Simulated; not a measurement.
# Offsets and T(E) for CdSe/MgSe

Aim: the band alignment of CdSe/MgSe and what a thin layer of the second crystal passes. The lead is CdSe zinc blende(111) and the layer set into it MgSe zinc blende(111), on a common net of side 4.313 Å (-1.6 % and +1.7 % against typed lattice constants near PBE's). Layer spacings come from each crystal relaxed along the normal on that net, and the joins take bond lengths estimated from both crystals. The first steps treat the bulk crystals alone. r2SCAN has lattice constants of its own, so the true strain differs.

Method: r2SCAN DFT, plane waves, PAW files, in the first sound run; inputs show where later runs differ.

This is a report of a sequence of runs, with most program output left out.

### 1. The starting structure

Symmetry: R3m, No. 160, trigonal system. The conventional cell has a = 4.313 Å, b = 4.313 Å, c = 10.272 Å, α = 90.00°, β = 90.00°, γ = 120.00°. Nearest to Mg lie 4 Se at 2.57 to 2.63 Å. Nearest to Se lie 4 Mg at 2.57 to 2.63 Å. Farther neighbours and most contacts between anions are not listed.

### 2. Relaxing along the normal, strain 0.0166, crystal MgSe zinc blende(111)

The crystal is held to the common net and relaxed along the normal.

input.yaml reads:

```yaml
crystal:
  lattice:
    - [4.313, 0.0, 0.0]
    - [-2.1565, 3.7351675665, 0.0]
    - [0.0, 0.0, 10.2716637548]
  atoms:
    - { symbol: Mg, position: [0.0, 0.0, 0.0] }
    - { symbol: Se, position: [0.0, 0.0, 0.25] }
    - { symbol: Mg, position: [0.3333333333, 0.6666666667, 0.3333333333] }
    - { symbol: Se, position: [0.3333333333, 0.6666666667, 0.5833333333] }
    - { symbol: Mg, position: [0.6666666667, 0.3333333333, 0.6666666667] }
    - { symbol: Se, position: [0.6666666667, 0.3333333333, 0.9166666667] }
kpoints:
  mp_grid: { grid: [6, 6, 4] }
scf:
  occupations: { method: fixed }
  max_iter: 120
hamiltonian:
  xc: r2scan
output: {}
relax:
  f_tol: 0.01
  max_steps: 40
  cell: { fix: [a, b, angles] }
```

Command:

```
> dft run input.yaml --threads 4 --pin off --max-ram 10240MiB --backend cpu --events-out ev --progress --plain --runs-dir out
```

Elapsed: 21 s, on 4 threads of Arm Neoverse V2, shared host; peak memory 0.8 GiB.

Relaxation path:

| step | energy less that of the first step (eV) | largest force component (eV/Å) | pressure (GPa) | volume (Å³) |
| --- | --- | --- | --- | --- |
| 1 | 0.0000 | 0.1572 | -2.10 | 165.47 |
| 2 | -0.0181 | 0.0246 | -1.41 | 162.49 |
| 3 | -0.0183 | 0.0039 | -1.47 | 162.70 |
| 4* | -0.0181 | 0.0040 | -1.47 | 162.70 |

Relaxation steps marked * repeat the geometry before them on a plane-wave basis chosen anew for their cell, so energy and pressure can jump there.

The run keeps the 18 symmetry operations that it works with, so distortions that break them were not tested.

| conventional cell, symmetrised | before | after | change |
| --- | --- | --- | --- |
| a (Å) | 4.313 | 4.313 | -0.0 % |
| b (Å) | 4.313 | 4.313 | -0.0 % |
| c (Å) | 10.272 | 10.099 | -1.7 % |
| volume (Å³/atom) | 27.58 | 27.12 | -1.7 % |

The atoms that moved most (Å, as changes of fractional coordinates times the final cell):

| atom | dx | dy | dz | length |
| --- | --- | --- | --- | --- |
| Mg5 | 0.000 | 0.000 | -0.027 | 0.027 |
| Se4 | 0.000 | 0.000 | 0.027 | 0.027 |
| Se6 | 0.000 | 0.000 | 0.027 | 0.027 |
| Mg1 | 0.000 | 0.000 | -0.027 | 0.027 |
| Mg3 | 0.000 | 0.000 | -0.027 | 0.027 |
| Se2 | 0.000 | 0.000 | 0.027 | 0.027 |

The relaxed structure:

```xyz
6
Lattice="4.3130 0.0000 0.0000 -2.1565 3.7352 0.0000 0.0000 0.0000 10.0995" Properties=species:S:1:pos:R:3 pbc="T T T"
Mg    0.0000    0.0000   -0.0275
Se    0.0000    0.0000    2.5524
Mg    0.0000    2.4901    3.3390
Se    0.0000    2.4901    5.9189
Mg    2.1565    1.2451    6.7055
Se    2.1565    1.2451    9.2853
```

This step gave:

* free energy: -22222.3462 eV
* Fermi energy: 3.743 eV
* pressure: -1.474 GPa

The relaxation ends with a largest force component of 0.0040 eV/Å.

### 3. The bulk crystal and its band edges, strain 0.0166, crystal MgSe zinc blende(111)

The band edges of this cell are searched, off the mesh as well.

input.yaml reads:

```yaml
crystal:
  lattice:
    - [4.313, 0.0, 0.0]
    - [-2.1565, 3.7351675665, 0.0]
    - [0.0, 0.0, 10.0994701037]
  atoms:
    - { symbol: Mg, position: [0.0, 0.0, -0.0027227456] }
    - { symbol: Se, position: [0.0, 0.0, 0.2527227456] }
    - { symbol: Mg, position: [0.3333333333, 0.6666666667, 0.3306105877] }
    - { symbol: Se, position: [0.3333333333, 0.6666666667, 0.5860560789] }
    - { symbol: Mg, position: [0.6666666667, 0.3333333333, 0.6639439211] }
    - { symbol: Se, position: [0.6666666667, 0.3333333333, 0.9193894123] }
kpoints:
  mp_grid: { grid: [8, 8, 4] }
  band_path: { path: [VBM, CBM], npoints: 24 }
scf:
  occupations: { method: fixed }
  max_iter: 120
hamiltonian:
  xc: r2scan
output:
  eigenvalues: true
checkpoint:
  write: MgSe.run
  compress: false
  write_wavefunctions: false
```

Elapsed: 28 s, on 4 threads; peak memory 0.83 GiB.

Numbers from this step:

```yaml
free_energy: -22222.3469 eV
gap_on_the_k_mesh: 3.000 eV
gap_on_path: 3.000 eV, by band count; negative where bands overlap
edge_places_on_path: 0, 0 1/A along the path
```

Levels at VBM (eV): -2.59, -2.59, -0.56, -0.56, -0.56, -0.56, -0.24, -0.24, 0.00, 3.00, 4.53, 4.53, 7.36, 7.36, 7.38, 7.38, 7.38.

The searched edges give 3.00 eV, as on the mesh.

### 4. Relaxing along the normal, strain -0.0162, crystal CdSe zinc blende(111)

System of this step: CdSe. It takes space group R3m (No. 160, trigonal). Conventional cell: a = 4.313 Å, b = 4.313 Å, c = 10.861 Å, α = 90.00°, β = 90.00°, γ = 120.00°. Nearest to Cd lie 4 Se at 2.65 to 2.72 Å. Nearest to Se lie 4 Cd at 2.65 to 2.72 Å. Farther neighbours and most contacts between anions are not listed.

input.yaml reads:

```yaml
crystal:
  lattice:
    - [4.313, 0.0, 0.0]
    - [-2.1565, 3.7351675665, 0.0]
    - [0.0, 0.0, 10.8605610293]
  atoms:
    - { symbol: Cd, position: [0.0, 0.0, 0.0] }
    - { symbol: Se, position: [0.0, 0.0, 0.25] }
    - { symbol: Cd, position: [0.3333333333, 0.6666666667, 0.3333333333] }
    - { symbol: Se, position: [0.3333333333, 0.6666666667, 0.5833333333] }
    - { symbol: Cd, position: [0.6666666667, 0.3333333333, 0.6666666667] }
    - { symbol: Se, position: [0.6666666667, 0.3333333333, 0.9166666667] }
kpoints:
  mp_grid: { grid: [6, 6, 2] }
scf:
  occupations: { method: fixed }
  max_iter: 120
hamiltonian:
  xc: r2scan
output: {}
relax:
  f_tol: 0.01
  max_steps: 40
  cell: { fix: [a, b, angles] }
```

The job ended after 21 s (4 threads; peak memory 0.89 GiB).

Step by step:

| step | energy less that of the first step (eV) | largest force component (eV/Å) | pressure (GPa) | volume (Å³) |
| --- | --- | --- | --- | --- |
| 1 | 0.0000 | 0.1583 | -0.48 | 174.96 |
| 2 | -0.0207 | 0.0552 | 0.74 | 170.69 |
| 3 | -0.0238 | 0.0118 | 0.29 | 172.10 |
| 4 | -0.0239 | 0.0002 | 0.33 | 171.99 |
| 5* | -0.0233 | 0.0002 | 0.32 | 171.99 |

Relaxation steps marked * repeat the geometry before them on a plane-wave basis chosen anew for their cell, so energy and pressure can jump there.

The run keeps the 18 symmetry operations that it works with, so distortions that break them were not tested.

| conventional cell, symmetrised | before | after | change |
| --- | --- | --- | --- |
| a (Å) | 4.313 | 4.313 | -0.0 % |
| b (Å) | 4.313 | 4.313 | -0.0 % |
| c (Å) | 10.861 | 10.676 | -1.7 % |
| volume (Å³/atom) | 29.16 | 28.67 | -1.7 % |

The relaxed structure:

```cif
data_structure
_symmetry_space_group_name_H-M 'P 1'
_symmetry_Int_Tables_number 1
_cell_length_a 4.3130
_cell_length_b 4.3130
_cell_length_c 10.6762
_cell_angle_alpha 90.000
_cell_angle_beta 90.000
_cell_angle_gamma 120.000
_cell_volume 171.99
loop_
_atom_site_label
_atom_site_type_symbol
_atom_site_fract_x
_atom_site_fract_y
_atom_site_fract_z
_atom_site_occupancy
Cd1 Cd 0.00000 0.00000 0.00075 1
Se2 Se 0.00000 0.00000 0.24925 1
Cd3 Cd 0.33333 0.66667 0.33409 1
Se4 Se 0.33333 0.66667 0.58258 1
Cd5 Cd 0.66667 0.33333 0.66742 1
Se6 Se 0.66667 0.33333 0.91591 1
```

This step gave:

```
free energy  : -41243.4995 eV
Fermi energy : 6.925 eV
pressure     : 0.3233 GPa
```

The relaxation ends with a largest force component of 1.9e-4 eV/Å.

### 5. The bulk crystal and its band edges, strain -0.0162, crystal CdSe zinc blende(111)

The band edges of the next crystal.

input.yaml reads:

```yaml
crystal:
  lattice:
    - [4.313, 0.0, 0.0]
    - [-2.1565, 3.7351675665, 0.0]
    - [0.0, 0.0, 10.6761525475]
  atoms:
    - { symbol: Cd, position: [0.0, 0.0, 0.0007548061] }
    - { symbol: Se, position: [0.0, 0.0, 0.2492451939] }
    - { symbol: Cd, position: [0.3333333333, 0.6666666667, 0.3340881394] }
    - { symbol: Se, position: [0.3333333333, 0.6666666667, 0.5825785272] }
    - { symbol: Cd, position: [0.6666666667, 0.3333333333, 0.6674214728] }
    - { symbol: Se, position: [0.6666666667, 0.3333333333, 0.9159118606] }
kpoints:
  mp_grid: { grid: [8, 8, 4] }
  band_path: { path: [VBM, CBM], npoints: 24 }
scf:
  occupations: { method: fixed }
  max_iter: 120
hamiltonian:
  xc: r2scan
output:
  eigenvalues: true
checkpoint:
  write: CdSe.run
  compress: false
  write_wavefunctions: false
```

It took 36 s on 4 threads; peak memory 1 GiB; 2.3 min of CPU time.

This step gave:

| Item | Value |
| --- | --- |
| free energy | -41243.5059 eV |
| Fermi energy | 6.923 eV |
| gap on the k-mesh | 1.036 eV |
| gap on path | 1.036 eV, by band count; negative where bands overlap |

Levels at VBM (eV): -7.78, -7.78, -7.77, -7.77, -7.77, -7.77, -7.76, -7.76, -3.49, -3.49, -0.55, -0.55, -0.55, -0.55, -0.05, 0.00, 0.00, 1.04, 2.89, 2.89, 6.40, 6.51, 6.51, 6.90, 6.90, 7.05, 7.05, 7.05.

The searched edges give 1.04 eV, as on the mesh.

### 6. Transmission through the layer, stack CdSe 10 / MgSe 2, barrier thickness 3.39 Å

This step: r2SCAN DFT, plane waves, PAW files; ballistic transmission by layer matching, the first crystal as both leads.

System of this step: CdSe (10) / MgSe (2). The cell holds 12 atoms: 6 Se, 5 Cd and 1 Mg. Its edges and angles: a = 4.313 Å, b = 4.313 Å, c = 21.160 Å, α = 90.0°, β = 90.0°, γ = 120.0°. Regions: 0: CdSe, 10 atoms (5 Se and 5 Cd); 1: MgSe, 2 atoms (1 Se and 1 Mg). The structure's axis is c.

The layer is set into the first crystal, whose middle serves as both leads. T(E) is solved over a window about the lead's gap, at the wavevectors (0, 0).

input.yaml reads:

```yaml
crystal:
  lattice:
    - [4.313, 0.0, 0.0]
    - [-2.1565, 3.7351675665, 0.0]
    - [0.0, 0.0, 21.1600776137]
  atoms:
    - { symbol: Se, position: [0.0, 0.0, 0.0] }
    - { symbol: Cd, position: [0.3333333333, 0.6666666667, 0.0428068481] }
    - { symbol: Se, position: [0.3333333333, 0.6666666667, 0.1681807402] }
    - { symbol: Cd, position: [0.6666666667, 0.3333333333, 0.2109875883] }
    - { symbol: Se, position: [0.6666666667, 0.3333333333, 0.3363614804] }
    - { symbol: Cd, position: [0.0, 0.0, 0.3791683285] }
    - { symbol: Se, position: [0.0, 0.0, 0.5045422206] }
    - { symbol: Cd, position: [0.3333333333, 0.6666666667, 0.5473490688] }
    - { symbol: Se, position: [0.3333333333, 0.6666666667, 0.6727229608] }
    - { symbol: Cd, position: [0.6666666667, 0.3333333333, 0.715529809] }
    - { symbol: Se, position: [0.6666666667, 0.3333333333, 0.8398862854] }
    - { symbol: Mg, position: [0.0, 0.0, 0.8770612877] }
kpoints:
  mp_grid: { grid: [8, 8, 1] }
scf:
  occupations: { method: fermi_dirac, width: 0.02585 }
  max_iter: 120
hamiltonian:
  xc: r2scan
output:
  eigenvalues: true
  transmission:
    leads: [[4, 6]]
    kpoints: [[0.0, 0.0]]
    e_range: [-2.02, 2.48]
    de: 0.06
  write_potential: true
  write_density: true
  volumetric_format: npy
```

It took 27 s on 4 threads; peak memory 1.9 GiB.

Numbers from this step:

```
free energy                                     : -76146.6194 eV
Fermi energy                                    : 7.114 eV
potential step in the lower lead                : 13.5 meV
slowest decay in the lead, at its filling level : 0.078 Å⁻¹
```

One spin. The transmission, mean over the listed wavevectors by energy, zero at the Fermi level:

energy (eV), transmission, mean over the listed wavevectors and a bar:
```
    -2.02       0.77 #######################
    -1.84       0.78 #######################
    -1.72       0.78 #######################
    -1.54       0.78 #######################
    -1.42       0.79 #######################
    -1.24       0.88 ##########################
    -1.06       1.01 ##############################
    -0.94       0.98 #############################
    -0.76       0.82 #########################
    -0.64       0.32 #########
    -0.46       0.00 
    -0.34       0.00 
    -0.16       0.00 
     0.02       0.00 
     0.14       0.00 
     0.32       0.00 
     0.44       0.00 
     0.62       0.57 #################
     0.80       0.70 #####################
     0.92       0.74 ######################
     1.10       0.78 #######################
     1.22       0.80 ########################
     1.40       0.82 ########################
     1.52       0.83 #########################
     1.70       0.84 #########################
     1.88       0.85 #########################
     2.00       0.86 ##########################
     2.18       0.86 ##########################
     2.30       0.74 ######################
     2.48       0.00
```

Lower lead, k parallel (0, 0); values up to 1.5 1/Å, a degenerate pair printed once or twice; energies at which all values exceed this have no row. The Im kz of the slowest decaying states by energy, zero at the Fermi level:

| energy (eV) | decay 1 (Å⁻¹) | decay 2 (Å⁻¹) | decay 3 (Å⁻¹) | decay 4 (Å⁻¹) |
| --- | --- | --- | --- | --- |
| -2.02 | 0.542 | 1.12 | 1.29 | - |
| -1.84 | 0.480 | 1.13 | 1.27 | - |
| -1.66 | 0.402 | 1.13 | 1.25 | - |
| -1.48 | 0.293 | 1.14 | 1.23 | 1.49 |
| -1.30 | 0.0465 | 1.15 | 1.21 | 1.45 |
| -1.12 | 1.16 | 1.19 | 1.42 | - |
| -0.94 | 1.16 | 1.17 | 1.40 | - |
| -0.76 | 1.14 | 1.18 | 1.37 | - |
| -0.58 | 0.0316 | 1.11 | 1.19 | 1.34 |
| -0.40 | 0.0637 | 0.247 | 1.09 | 1.21 |
| -0.22 | 0.0763 | 0.334 | 1.06 | 1.23 |
| -0.04 | 0.0791 | 0.392 | 1.03 | 1.26 |
| 0.02 | 0.0780 | 0.408 | 1.02 | 1.27 |
| 0.14 | 0.0727 | 0.435 | 0.998 | 1.25 |
| 0.32 | 0.0536 | 0.467 | 0.965 | 1.23 |
| 0.50 | 0.493 | 0.929 | 1.21 | 1.48 |
| 0.68 | 0.514 | 0.891 | 1.19 | 1.47 |
| 0.86 | 0.530 | 0.851 | 1.17 | 1.47 |
| 1.04 | 0.543 | 0.807 | 1.16 | 1.46 |
| 1.22 | 0.553 | 0.760 | 1.14 | 1.46 |
| 1.40 | 0.561 | 0.710 | 1.12 | 1.45 |
| 1.58 | 0.566 | 0.653 | 1.10 | 1.45 |
| 1.76 | 0.570 | 0.590 | 1.08 | 1.45 |
| 1.94 | 0.514 | 0.572 | 1.06 | 1.44 |
| 2.12 | 0.412 | 0.572 | 1.04 | 1.44 |
| 2.30 | 0.181 | 0.571 | 1.02 | 1.43 |
| 2.48 | 0.231 | 0.568 | 1.000 | 1.43 |

Lower lead, k parallel (0, 0). Table of Re kz of states that move upwards by energy, zero at the Fermi level:

| energy (eV) | channel 1 (Å⁻¹) | channel 2 (Å⁻¹) | channel 3 (Å⁻¹) |
| --- | --- | --- | --- |
| -2.02 | -0.263 | - | - |
| -1.84 | -0.236 | - | - |
| -1.72 | -0.218 | - | - |
| -1.54 | -0.191 | - | - |
| -1.42 | -0.173 | - | - |
| -1.24 | -0.715 | -0.715 | -0.145 |
| -1.06 | -0.522 | -0.522 | -0.116 |
| -0.94 | -0.425 | -0.425 | -0.0945 |
| -0.76 | -0.279 | -0.279 | -0.0578 |
| -0.64 | -0.156 | -0.156 | -0.0175 |
| -0.46 | - | - | - |
| -0.34 | - | - | - |
| -0.16 | - | - | - |
| 0.02 | - | - | - |
| 0.14 | - | - | - |
| 0.32 | - | - | - |
| 0.44 | - | - | - |
| 0.62 | 0.0681 | - | - |
| 0.80 | 0.107 | - | - |
| 0.92 | 0.131 | - | - |
| 1.10 | 0.165 | - | - |
| 1.22 | 0.189 | - | - |
| 1.40 | 0.225 | - | - |
| 1.52 | 0.250 | - | - |
| 1.70 | 0.290 | - | - |
| 1.88 | 0.337 | - | - |
| 2.00 | 0.375 | - | - |
| 2.18 | 0.452 | - | - |
| 2.30 | 0.559 | - | - |
| 2.48 | - | - | - |

At the listed wavevectors the lead's channels close after -0.58 eV and open again at +0.50 eV (grid energies). At +0.70 eV, 0.2 eV over the upper of these grid energies, the mean transmission is 0.64, and at -0.78 eV it is 0.85. In the worse lead the potential repeats within 14 meV, which the program lets pass.

[end of part 1 of 3]

[Logs are printed without paths, hosts, clocks, repeated set-up lines and the standing remarks that a program may print on its own settings, such as how far it seeks lower states.]

[Hosts, paths, dates, database ids (printed as entryN), source tags and the programs' standing remarks are cut or masked in the printed files.]
